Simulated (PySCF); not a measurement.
Mg(SeH)(OSiH3) (H4MgOSeSi), SMILES [SiH3][O][Mg][SeH]. Heavy atoms are numbered as in [Mg:1]([SeH:2])[O:4][SiH3:5]. Hydrogens are named by the atom that carries them.

Coordinates come from a B3LYP-D3(BJ)/def2-SVP optimisation. The structure was generated by enumeration; whether it is a known compound was not checked. Other conformers were not sampled.

All values below come from PySCF with B3LYP/def2-TZVP.

ESP charges are fitted to the potential on shells at 1.4 to 2.0 van der Waals radii. Atomic charges (e), one atom of each kind:

```json
[
 {"atom": "Mg1", "ESP fit": "0.77", "meta-Löwdin": "[?]", "Löwdin": "0.27"},
 {"atom": "Se2 (SeH)", "ESP fit": "-0.42", "meta-Löwdin": "-0.69", "Löwdin": "-0.03"},
 {"atom": "H on Se2", "ESP fit": "0.09", "meta-Löwdin": "[?]", "Löwdin": "0.07"},
 {"atom": "O4", "ESP fit": "-0.46", "meta-Löwdin": "-1.16", "Löwdin": "-0.26"},
 {"atom": "Si5 (SiH3)", "ESP fit": "0.25", "meta-Löwdin": "[?]", "Löwdin": "0.12"},
 {"atom": "H on Si5", "ESP fit": "-0.08", "meta-Löwdin": "-0.14", "Löwdin": "-0.06"}
]
```

Q: Fill in the missing entries. (An estimate is asked for; the answer gives what the named calculation found.)

A: 
- Mg1, meta-Löwdin: 1.43
- H on Se2, meta-Löwdin: 0.06
- Si5 (SiH3), meta-Löwdin: 0.77
